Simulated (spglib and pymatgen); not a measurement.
Pr3CBr5 in P-1

Space group P-1 (No. 2); a = 7.6812 Å, b = 9.1402 Å, c = 9.2297 Å, α = 108.16°, β = 97.70°, γ = 105.91°

```
atom  site  symmetry       x       y       z
----  ----  --------  ------  ------  ------
Pr      2i         1  0.1130  0.0434  0.7667
Pr      2i         1  0.9732  0.2841  0.0841
Pr      2i         1  0.3934  0.1555  0.2041
C       2i         1  0.0919  0.0341  0.0463
Br      2i         1  0.2560  0.0872  0.4688
Br      2i         1  0.4558  0.8173  0.0848
Br      2i         1  0.8246  0.2729  0.3628
Br      2i         1  0.0922  0.3734  0.8213
Br      2i         1  0.3537  0.4751  0.2832
```

Task: Generate every atomic position in the conventional cell.

Result: 18 atoms, in fractional coordinates:

| atom | x | y | z |
|---|---|---|---|
| Pr | 0.1130 | 0.0434 | 0.7667 |
| Pr | 0.8870 | 0.9566 | 0.2333 |
| Pr | 0.0268 | 0.7159 | 0.9159 |
| Pr | 0.9732 | 0.2841 | 0.0841 |
| Pr | 0.3934 | 0.1555 | 0.2041 |
| Pr | 0.6066 | 0.8445 | 0.7959 |
| C | 0.0919 | 0.0341 | 0.0463 |
| C | 0.9081 | 0.9659 | 0.9537 |
| Br | 0.2560 | 0.0872 | 0.4688 |
| Br | 0.7440 | 0.9128 | 0.5312 |
| Br | 0.4558 | 0.8173 | 0.0848 |
| Br | 0.5442 | 0.1827 | 0.9152 |
| Br | 0.1754 | 0.7271 | 0.6372 |
| Br | 0.8246 | 0.2729 | 0.3628 |
| Br | 0.0922 | 0.3734 | 0.8213 |
| Br | 0.9078 | 0.6266 | 0.1787 |
| Br | 0.3537 | 0.4751 | 0.2832 |
| Br | 0.6463 | 0.5249 | 0.7168 |

Structure: Materials Project mp-1179866, relaxed with DFT. Worked out with spglib and pymatgen to 0.01 Å.
